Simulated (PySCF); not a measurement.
Gas-phase reaction: Cd + Br2 = CdBr2

Energies from PySCF, thermal terms from the rigid-rotor harmonic-oscillator model, ideal gas at 1 bar. † marks an energy on the PBE0/def2-TZVP geometry and frequencies. All species are closed-shell singlets. Cd: scalar-relativistic def2 core potential, no spin-orbit coupling. Br: all electrons, no relativistic terms.

ωB97M-V/def2-TZVP† gives ΔH°(298 K) = -294 kJ.

Question: What do r2SCAN/def2-TZVP†, ωB97X-V/def2-TZVP†, BLYP/def2-TZVP† give?

Answer: r2SCAN/def2-TZVP†: -293 kJ; ωB97X-V/def2-TZVP†: -304 kJ; BLYP/def2-TZVP†: -218 kJ. For scale, ΔH°(298 K) is -294 kJ at this level, -304 kJ at ωB97X-V/def2-TZVP†, and runs from -321 to -218 kJ over the 17 levels computed.
